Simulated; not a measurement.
A working input for a (001) slab of TaAs (parent structure as set up here; 6 atoms in the cell) (DFT, PBEsol, plane waves, default PAW files made with PBE):

Input for the program:
```yaml
crystal:
  lattice:
    - [3.481660, 0.000000, 0.000000]
    - [-1.740830, 3.015206, 0.000000]
    - [0.000000, 0.000000, 20.636500]
  atoms:
    - { symbol: Ta, position: [0.000000, 0.000000, 0.374448] }
    - { symbol: Ta, position: [0.000000, 0.000000, 0.541851] }
    - { symbol: Ta, position: [0.000000, 0.000000, 0.709253] }
    - { symbol: As, position: [0.666667, 0.333333, 0.290747] }
    - { symbol: As, position: [0.666667, 0.333333, 0.458149] }
    - { symbol: As, position: [0.666667, 0.333333, 0.625552] }
kpoints:
  mp_grid: { grid: [6, 6, 1] }
hamiltonian:
  xc: pbesol
  pseudopotentials: { kind: paw }
scf:
  occupations: { method: fermi_dirac, width: 0.1 eV }
output:
  forces: true
  eigenvalues: true
  stress: true
```

The run converged in 9 iterations: free energy E − TS (on the zero of these files) -43857.9382 eV; Fermi level (on the code's own zero) 5.47 eV; pressure averaged over the cell with its vacuum -6.45 GPa; largest force (vector length) 1.305 eV/Å. Each of these slips is then made, one at a time:

(1)
```diff
-  mp_grid: { grid: [6, 6, 1] }
+  mp_grid: { grid: [1, 1, 1] }
```

(2)
```diff
-  occupations: { method: fermi_dirac, width: 0.1 eV }
+  occupations: { method: fermi_dirac, width: 1.0 eV }
```

How does each altered input end?


(1) A single k-point for a small metallic cell. The run converged in 18 iterations without an error; against the sound input the free energy goes up by 2.30 eV/atom and the largest force goes from 1.305 to 3.263 eV/Å.

(2) A smearing width that is far too large. The run converged in 8 iterations without an error; against the sound input the free energy goes down by 1.24 eV/atom and the largest force goes from 1.305 to 0.526 eV/Å.

The starting cell was generated: these elements placed on a structure prototype, without a prior relaxation; it need not be a known phase or ordering of this composition. The slab is cut from that crystal, and its faces are unrelaxed. Its lattice was rescaled in the plane by a random factor within 2.5 % of one. Spin polarisation is off. The two faces of this cut differ, and no dipole correction was used. In the base run, forces exceed 1 eV/Å.

Left out of this page: 4 runs of the series outside the window shown, repeating another row's setting, or not comparable; 1 run of the series stopped by limits of time or memory.
